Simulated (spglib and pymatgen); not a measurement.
Space group I4mm (No. 107); a = b = 13.8073 Å, c = 9.1588 Å, α = β = γ = 90.00°

```tsv
atom	site	symmetry	x	y	z
Tb	2a	4mm	0.0000	0.0000	0.5273
Tb	2a	4mm	0.0000	0.0000	0.9983
Tb	8d	.m.	0.2204	0.5000	0.1001
Tb	8c	..m	0.2020	0.2020	0.1134
In	16e	1	0.1491	0.3581	0.3633
In	8d	.m.	0.0000	0.1628	0.2708
In	8c	..m	0.3685	0.3685	0.2662
In	8d	.m.	0.0000	0.3830	0.1242
Pd	8d	.m.	0.0000	0.2150	0.9628
Pd	8c	..m	0.1607	0.1607	0.4560
Pd	4b	2mm.	0.0000	0.5000	0.3728
```

Task: List the spots of the zero-order Laue zone for the beam along [1 -1 0].

Result: one of each Friedel pair, out to 0.51 1/Å (kinematic intensities, thin crystal, no double diffraction; above 0.5 % of the strongest):

```csv
hkl,g (1/Å),d (Å),I (%)
002,0.218,4.579,1.6
222,0.299,3.340,0.6
2 2 -2,0.299,3.340,0.6
330,0.307,3.254,1.0
332,0.377,2.653,100
3 3 -2,0.377,2.653,100
440,0.410,2.441,71
004,0.437,2.290,25
114,0.449,2.229,52
1 1 -4,0.449,2.229,52
442,0.464,2.154,26
4 4 -2,0.464,2.154,26
224,0.482,2.073,2.7
2 2 -4,0.482,2.073,2.7
550,0.512,1.953,26
```

Structure: Materials Project mp-1208470, relaxed with DFT. Analysis: spglib and pymatgen, 0.01 Å.
